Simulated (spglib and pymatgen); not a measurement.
# Sr₂NiRuO₆ in Fm-3m

Space group Fm-3m (No. 225); a = b = c = 7.935 Å, α = β = γ = 90.00°

```csv
atom,site,symmetry,x,y,z
Sr,8c,-43m,0.2500,0.2500,0.2500
Ni,4a,m-3m,0.0000,0.0000,0.0000
Ru,4b,m-3m,0.5000,0.5000,0.5000
O,24e,4m.m,0.0000,0.0000,0.2563
```

Problem. Generate every atomic position in the conventional cell.

Solution. 40 atoms, in fractional coordinates:

```json
[
 {"atom": "Sr", "x": "0.2500", "y": "0.2500", "z": "0.2500"},
 {"atom": "Sr", "x": "0.2500", "y": "0.2500", "z": "0.7500"},
 {"atom": "Sr", "x": "0.2500", "y": "0.7500", "z": "0.2500"},
 {"atom": "Sr", "x": "0.2500", "y": "0.7500", "z": "0.7500"},
 {"atom": "Sr", "x": "0.7500", "y": "0.2500", "z": "0.2500"},
 {"atom": "Sr", "x": "0.7500", "y": "0.2500", "z": "0.7500"},
 {"atom": "Sr", "x": "0.7500", "y": "0.7500", "z": "0.2500"},
 {"atom": "Sr", "x": "0.7500", "y": "0.7500", "z": "0.7500"},
 {"atom": "Ni", "x": "0.0000", "y": "0.0000", "z": "0.0000"},
 {"atom": "Ni", "x": "0.0000", "y": "0.5000", "z": "0.5000"},
 {"atom": "Ni", "x": "0.5000", "y": "0.0000", "z": "0.5000"},
 {"atom": "Ni", "x": "0.5000", "y": "0.5000", "z": "0.0000"},
 {"atom": "Ru", "x": "0.0000", "y": "0.0000", "z": "0.5000"},
 {"atom": "Ru", "x": "0.0000", "y": "0.5000", "z": "0.0000"},
 {"atom": "Ru", "x": "0.5000", "y": "0.0000", "z": "0.0000"},
 {"atom": "Ru", "x": "0.5000", "y": "0.5000", "z": "0.5000"},
 {"atom": "O", "x": "0.0000", "y": "0.0000", "z": "0.2563"},
 {"atom": "O", "x": "0.0000", "y": "0.0000", "z": "0.7437"},
 {"atom": "O", "x": "0.0000", "y": "0.2437", "z": "0.5000"},
 {"atom": "O", "x": "0.0000", "y": "0.2563", "z": "0.0000"},
 {"atom": "O", "x": "0.0000", "y": "0.5000", "z": "0.2437"},
 {"atom": "O", "x": "0.0000", "y": "0.5000", "z": "0.7563"},
 {"atom": "O", "x": "0.0000", "y": "0.7437", "z": "0.0000"},
 {"atom": "O", "x": "0.0000", "y": "0.7563", "z": "0.5000"},
 {"atom": "O", "x": "0.2437", "y": "0.0000", "z": "0.5000"},
 {"atom": "O", "x": "0.2437", "y": "0.5000", "z": "0.0000"},
 {"atom": "O", "x": "0.2563", "y": "0.0000", "z": "0.0000"},
 {"atom": "O", "x": "0.2563", "y": "0.5000", "z": "0.5000"},
 {"atom": "O", "x": "0.5000", "y": "0.0000", "z": "0.2437"},
 {"atom": "O", "x": "0.5000", "y": "0.0000", "z": "0.7563"},
 {"atom": "O", "x": "0.5000", "y": "0.2437", "z": "0.0000"},
 {"atom": "O", "x": "0.5000", "y": "0.2563", "z": "0.5000"},
 {"atom": "O", "x": "0.5000", "y": "0.5000", "z": "0.2563"},
 {"atom": "O", "x": "0.5000", "y": "0.5000", "z": "0.7437"},
 {"atom": "O", "x": "0.5000", "y": "0.7437", "z": "0.5000"},
 {"atom": "O", "x": "0.5000", "y": "0.7563", "z": "0.0000"},
 {"atom": "O", "x": "0.7437", "y": "0.0000", "z": "0.0000"},
 {"atom": "O", "x": "0.7437", "y": "0.5000", "z": "0.5000"},
 {"atom": "O", "x": "0.7563", "y": "0.0000", "z": "0.5000"},
 {"atom": "O", "x": "0.7563", "y": "0.5000", "z": "0.0000"}
]
```

Structure: Materials Project mp-1078758, relaxed with DFT. Worked out with spglib and pymatgen to 0.01 Å.
